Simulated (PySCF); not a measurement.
Gas-phase reaction: trisilylamine + c-Si₃H₆ ⇌ N + 3 Si₂H₅

Method: PySCF energies plus ideal-gas RRHO corrections (1 bar). † marks an energy on the PBE0/def2-TZVP geometry and frequencies; other levels use their own. MP2 freezes the core. 6-31G* has spherical d functions here. Open shells (unrestricted): N (multiplicity 4), Si₂H₅ (multiplicity 2); the rest are closed-shell singlets. B3LYP is the form with VWN-RPA correlation. c-Si₃H₆, Si₂H₅: computed as isolated molecules; such fragments, hydroxides, amides, oligomers or adducts are transient or little studied in the gas. MP2 isn't extrapolated to the basis-set limit; its ΔH°(298 K) is 902.6 kJ in def2-SVP and 984.3 kJ in def2-TZVPP. The harmonic model lacks anharmonicity and excited electronic states, which grow with temperature; levels with a mode under 35 cm⁻¹ are left out. Internal rotation in trisilylamine, Si₂H₅ is treated as a harmonic vibration of one conformer, which makes the entropy rough.

ΔH° and ΔS° at 298 K: B3LYP/6-31G* 878 kJ, 356 J/K; BLYP/def2-TZVP† 912 kJ, 355 J/K; MP2/def2-SVP† 903 kJ, 355 J/K; PBE/def2-TZVP† 951 kJ, 355 J/K; r2SCAN/def2-TZVP† 922 kJ, 355 J/K.

**Question.** With the heat capacities included, give log10 K (1 bar) at 500, 800, 1000, 1800, 2000 K from B3LYP/6-31G*, BLYP/def2-TZVP†, MP2/def2-SVP†, PBE/def2-TZVP†, r2SCAN/def2-TZVP†.

**Answer.** 
```csv
T (K),B3LYP/6-31G*,BLYP/def2-TZVP†,MP2/def2-SVP†,PBE/def2-TZVP†,r2SCAN/def2-TZVP†
500,-73.1,-76.6,-75.7,-80.8,-77.7
800,-38.7,-40.9,-40.3,-43.5,-41.5
1000,-27.2,-29.0,-28.5,-31.0,-29.5
1800,-7.0,-8.0,-7.7,-9.1,-8.3
2000,-4.5,-5.4,-5.2,-6.4,-5.7
```
